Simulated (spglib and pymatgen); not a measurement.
Tl₄O₃: one structure

Space group P2₁/m (No. 11); a = 7.7467 Å, b = 3.5029 Å, c = 11.0650 Å, α = 90.00°, β = 109.25°, γ = 90.00°

```tsv
atom	site	symmetry	x	y	z
Tl	2e	m	0.5716	0.2500	0.3918
Tl	2e	m	0.0777	0.2500	0.3721
Tl	2e	m	0.3037	0.2500	0.8460
Tl	2e	m	0.2311	0.7500	0.1349
O	2e	m	0.2317	0.2500	0.5999
O	2e	m	0.4767	0.2500	0.1783
O	2e	m	0.6371	0.2500	0.6089
```

**Question.** Which reflections appear in the electron diffraction pattern down [011]?

**Answer.** one of each Friedel pair, out to 0.78 1/Å (kinematic intensities, thin crystal, no double diffraction; above 0.5 % of the strongest):

```json
[
 {"hkl": "100", "g (1/Å)": "0.137", "d (Å)": "7.314", "I (%)": "2.8"},
 {"hkl": "200", "g (1/Å)": "0.273", "d (Å)": "3.657", "I (%)": "2.8"},
 {"hkl": "0 1 -1", "g (1/Å)": "0.301", "d (Å)": "3.321", "I (%)": "0.6"},
 {"hkl": "1 1 -1", "g (1/Å)": "0.317", "d (Å)": "3.151", "I (%)": "0.5"},
 {"hkl": "2 1 -1", "g (1/Å)": "0.385", "d (Å)": "2.598", "I (%)": "100"},
 {"hkl": "2 -1 1", "g (1/Å)": "0.427", "d (Å)": "2.340", "I (%)": "1.4"},
 {"hkl": "3 1 -1", "g (1/Å)": "0.483", "d (Å)": "2.072", "I (%)": "7.3"},
 {"hkl": "400", "g (1/Å)": "0.547", "d (Å)": "1.828", "I (%)": "1.4"},
 {"hkl": "4 1 -1", "g (1/Å)": "0.596", "d (Å)": "1.678", "I (%)": "1.0"},
 {"hkl": "4 -1 1", "g (1/Å)": "0.651", "d (Å)": "1.535", "I (%)": "5.7"},
 {"hkl": "500", "g (1/Å)": "0.684", "d (Å)": "1.463", "I (%)": "0.6"},
 {"hkl": "2 -2 2", "g (1/Å)": "0.687", "d (Å)": "1.456", "I (%)": "1.8"},
 {"hkl": "3 2 -2", "g (1/Å)": "0.692", "d (Å)": "1.445", "I (%)": "1.6"},
 {"hkl": "5 1 -1", "g (1/Å)": "0.718", "d (Å)": "1.394", "I (%)": "0.9"},
 {"hkl": "4 2 -2", "g (1/Å)": "0.770", "d (Å)": "1.299", "I (%)": "23"},
 {"hkl": "5 -1 1", "g (1/Å)": "0.775", "d (Å)": "1.290", "I (%)": "0.7"}
]
```

Structure: Materials Project mp-27684, relaxed with DFT. Analysis: spglib and pymatgen, 0.01 Å.
